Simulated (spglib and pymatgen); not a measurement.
Space group P6/mmm (No. 191); a = b = 5.099 Å, c = 7.878 Å, α = β = 90.00°, γ = 120.00°

```json
[
 {"atom": "Tb", "site": "1a", "symmetry": "6/mmm", "x": "0.0000", "y": "0.0000", "z": "0.0000"},
 {"atom": "Co", "site": "6i", "symmetry": "2mm", "x": "0.5000", "y": "0.5000", "z": "0.2509"},
 {"atom": "Ge", "site": "2c", "symmetry": "-6m2", "x": "0.3333", "y": "0.6667", "z": "0.0000"},
 {"atom": "Ge", "site": "2d", "symmetry": "-6m2", "x": "0.3333", "y": "0.6667", "z": "0.5000"},
 {"atom": "Ge", "site": "2e", "symmetry": "6mm", "x": "0.0000", "y": "0.0000", "z": "0.3449"}
]
```

In the conventional cell, repeated periodically, the Ge atom at (0.3333, 0.6667, 0.5000) of the first cell is removed; no atom relaxes.

Task: Which space group has the crystal after this change?

Result: Hexagonal, point group -6m2 (order 12, from 24), Pearson symbol hP12. Geometry alone; nothing is said of energy. Sites in one of the equivalent settings:

Space group P-6m2 (No. 187); a = b = 5.099 Å, c = 7.878 Å, α = β = 90.00°, γ = 120.00°

| atom | site | symmetry | x | y | z |
|---|---|---|---|---|---|
| Tb | 1a | -6m2 | 0.0000 | 0.0000 | 0.0000 |
| Co | 6n | .m. | 0.5000 | 0.5000 | 0.2509 |
| Ge | 1e | -6m2 | 0.6667 | 0.3333 | 0.0000 |
| Ge | 1c | -6m2 | 0.3333 | 0.6667 | 0.0000 |
| Ge | 1f | -6m2 | 0.6667 | 0.3333 | 0.5000 |
| Ge | 2g | 3m. | 0.0000 | 0.0000 | 0.3449 |

The structure is the DFT-relaxed one (GGA, GGA+U or r2SCAN) of Materials Project entry mp-1104200. Worked out with spglib and pymatgen to 0.01 Å.
